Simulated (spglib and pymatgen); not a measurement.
**TmCoC: one structure**

Space group P4₂/mmc (No. 131); a = b = 3.602 Å, c = 6.691 Å, α = β = γ = 90.00°

| atom | site | symmetry | x | y | z |
|---|---|---|---|---|---|
| Tm | 2e | -4m2 | 0.0000 | 0.0000 | 0.2500 |
| Co | 2b | mmm. | 0.5000 | 0.5000 | 0.5000 |
| C | 2c | mmm. | 0.0000 | 0.5000 | 0.0000 |

Question: Which reflections appear in the electron diffraction pattern down [110]?

Answer: one of each Friedel pair, out to 0.99 1/Å (kinematic intensities, thin crystal, no double diffraction; above 0.5 % of the strongest):

| hkl | g (1/Å) | d (Å) | I (%) |
|---|---|---|---|
| 002 | 0.299 | 3.345 | 3.8 |
| 1 -1 0 | 0.393 | 2.547 | 100 |
| 1 -1 2 | 0.493 | 2.027 | 19 |
| 1 -1 -2 | 0.493 | 2.027 | 19 |
| 004 | 0.598 | 1.673 | 89 |
| 1 -1 4 | 0.715 | 1.398 | 39 |
| 1 -1 -4 | 0.715 | 1.398 | 39 |
| 2 -2 0 | 0.785 | 1.274 | 51 |
| 2 -2 2 | 0.840 | 1.190 | 1.7 |
| 2 -2 -2 | 0.840 | 1.190 | 1.7 |
| 006 | 0.897 | 1.115 | 1.5 |
| 1 -1 6 | 0.979 | 1.021 | 4.6 |
| 1 -1 -6 | 0.979 | 1.021 | 4.6 |
| 2 -2 4 | 0.987 | 1.013 | 30 |
| 2 -2 -4 | 0.987 | 1.013 | 30 |

Coordinates from mp-19754 of the Materials Project (computed, not measured). By spglib and pymatgen, symprec 0.01 Å.
